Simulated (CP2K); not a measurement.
CP2K 2026.2, DFT, PBE, Gaussian and plane waves, DZVP-MOLOPT bases, GTH-PBE potentials: CsGeI3, long cell, atoms displaced (from the phase in space group 8, mp-642690) (Ge4I12Cs4), 20 atoms. Basis and mesh were picked for this test and aren't claimed converged.

```json
{
 "cell": "6.26, 6.26, 23.95 Å; 91.4, 91.4, 92.3°",
 "distance_to_the_nearest_atom": "2.74 to 4.15 Å",
 "task": "scf",
 "basis": "Ge=DZVP-MOLOPT-SR-GTH-q4 I=DZVP-MOLOPT-SR-GTH-q7 Cs=DZVP-MOLOPT-SR-GTH-q9",
 "GLOBAL/RUN_TYPE": "ENERGY_FORCE",
 "GLOBAL/PRINT_LEVEL": "LOW",
 "QS/METHOD": "GPW",
 "QS/EPS_DEFAULT": "1e-12",
 "MGRID/CUTOFF": "400 Ry",
 "MGRID/REL_CUTOFF": "50 Ry",
 "SCF/SCF_GUESS": "ATOMIC",
 "SCF/EPS_SCF": "1e-06",
 "SCF/MAX_SCF": "150",
 "SCF/DIAGONALIZATION/ALGORITHM": "STANDARD",
 "SCF/ADDED_MOS": "16",
 "SCF/SMEAR/METHOD": "FERMI_DIRAC",
 "SCF/SMEAR/ELECTRONIC_TEMPERATURE": "[K] 300",
 "KPOINTS/SCHEME": "MONKHORST-PACK 4 4 1",
 "KPOINTS/GAMMA_CENTERED": "T",
 "GLOBAL/PREFERRED_DIAG_LIBRARY": "ELPA (default)",
 "MGRID/NGRIDS": "4 (default)",
 "basis_functions": "264"
}
```

Settings of this run: SCF/MIXING/METHOD = BROYDEN_MIXING, SCF/MIXING/ALPHA = 0.05, SCF/MIXING/NBUFFER = 8, SCF/MIXING/BETA = 0.5, SCF/MIXING/NSKIP = 0; 2 ranks.

```
step       method  convergence  change of energy (Ha)
----  -----------  -----------  ---------------------
1     NoMix/Diag.   2.02433852              -2.34E+02
2     Broy./Diag.   0.01177115               9.59E-01
3     Broy./Diag.   0.15034826              -5.56E-01
4     Broy./Diag.   0.00764464              -9.93E-01
5     Broy./Diag.   0.01276950               3.62E-01
6     Broy./Diag.   0.00720709               1.11E-01
7     Broy./Diag.   0.00086133               5.44E-02
8     Broy./Diag.   0.00199676               4.50E-03
9     Broy./Diag.   0.00024319               1.15E-02
10    Broy./Diag.   0.00147265              -1.16E-02
11    Broy./Diag.   0.00014192              -7.28E-03
12    Broy./Diag.   0.00116136               9.51E-04
13    Broy./Diag.   0.00009095               1.46E-03
14    Broy./Diag.   0.00030885               9.20E-04
15    Broy./Diag.   0.00001488               6.35E-05
16    Broy./Diag.   0.00006632              -1.25E-06
17    Broy./Diag.   0.00001119              -6.87E-05
18    Broy./Diag.   0.00001472              -2.12E-04
19    Broy./Diag.   0.00000400              -9.21E-05
20    Broy./Diag.   0.00000844              -3.64E-05
21    Broy./Diag.   0.00000845              -1.85E-05
22    Broy./Diag.   0.00000346               3.90E-06
23    Broy./Diag.   0.00000291              -2.73E-05
24    Broy./Diag.   0.00000117              -2.97E-05
25    Broy./Diag.   0.00000685              -7.59E-06
26    Broy./Diag.   0.00000047               1.24E-06
```

It converged after 26 SCF steps.

The cycle is slow. Which setting should be changed?

Several could match; the one computed here: SCF/MIXING/ALPHA = 0.6 (13 SCF steps) or SCF/MIXING/ALPHA = 0.8 (14 SCF steps), all else kept. The other changes of this size gave: SCF/MIXING/ALPHA = 0.4 (15); SCF/MIXING/ALPHA = 0.3 (16); SCF/MIXING/ALPHA = 0.2 (17); SCF/MIXING/ALPHA = 0.1 (21). The first change moves the result by: energy under 0.001 meV/atom, forces (largest component) 0.013 meV/Å. Counts are of single runs.
